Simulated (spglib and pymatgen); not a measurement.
Space group I4/mcm (No. 140); a = b = 7.9049 Å, c = 14.9883 Å, α = β = γ = 90.00°

| atom | site | symmetry | x | y | z |
|---|---|---|---|---|---|
| Eu | 16l | ..m | 0.3243 | 0.1757 | 0.1459 |
| Eu | 4c | 4/m.. | 0.0000 | 0.0000 | 0.0000 |
| Ge | 8h | m.2m | 0.1146 | 0.3854 | 0.0000 |
| Ge | 4a | 422 | 0.0000 | 0.0000 | 0.2500 |

Problem. Describe the stacking of atomic layers parallel to (100) and the surface mesh of an ideal cut.

Solution. Surface mesh 7.905 Å × 14.988 Å, angle 90.0°, area 118.48 Å². The stacking repeats (up to a lateral shift) every 3.952 Å. Layers (atoms within 0.1 Å grouped), per mesh:

```json
[
 {"layer": "1", "height (Å)": "0.00", "atoms": "Eu4", "gap to next (Å)": "0.48"},
 {"layer": "2", "height (Å)": "0.48", "atoms": "Ge2", "gap to next (Å)": "0.91"},
 {"layer": "3", "height (Å)": "1.39", "atoms": "Eu2 Ge2", "gap to next (Å)": "0.91"},
 {"layer": "4", "height (Å)": "2.30", "atoms": "Ge2", "gap to next (Å)": "0.48"},
 {"layer": "5", "height (Å)": "2.78", "atoms": "Eu4", "gap to next (Å)": "1.17"}
]
```

The structure is the DFT-relaxed one (GGA, GGA+U or r2SCAN) of Materials Project entry mp-1188934. (spglib and pymatgen; tolerance 0.01 Å.)
